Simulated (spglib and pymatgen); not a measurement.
```cif
data_Tl3Yb
_chemical_formula_sum 'Yb1 Tl3'
_space_group_name_H-M_alt 'Pm-3m'
_space_group_IT_number 221
_space_group_name_Hall '-P 4 2 3'
_cell_length_a 4.85954
_cell_length_b 4.85954
_cell_length_c 4.85954
_cell_angle_alpha 90.000
_cell_angle_beta 90.000
_cell_angle_gamma 90.000
loop_
_atom_site_label
_atom_site_type_symbol
_atom_site_symmetry_multiplicity
_atom_site_Wyckoff_symbol
_atom_site_fract_x
_atom_site_fract_y
_atom_site_fract_z
_atom_site_occupancy
Yb1 Yb 1 a 0.00000 0.00000 0.00000 1
Tl1 Tl 3 c 0.00000 0.50000 0.50000 1
```

Question: What layers does a cut along (211) meet, and what is the surface unit cell?

Answer: Surface mesh 6.872 Å × 8.417 Å, angle 90.0°, area 57.85 Å². The stacking repeats (up to a lateral shift) every 1.984 Å. Layers (atoms within 0.1 Å grouped), per mesh:

| layer | height (Å) | atoms | gap to next (Å) |
|---|---|---|---|
| 1 | 0.00 | Tl2 | 0.99 |
| 2 | 0.99 | Yb Tl | 0.99 |

Coordinates from mp-570164 of the Materials Project (computed, not measured). By spglib and pymatgen, symprec 0.01 Å.
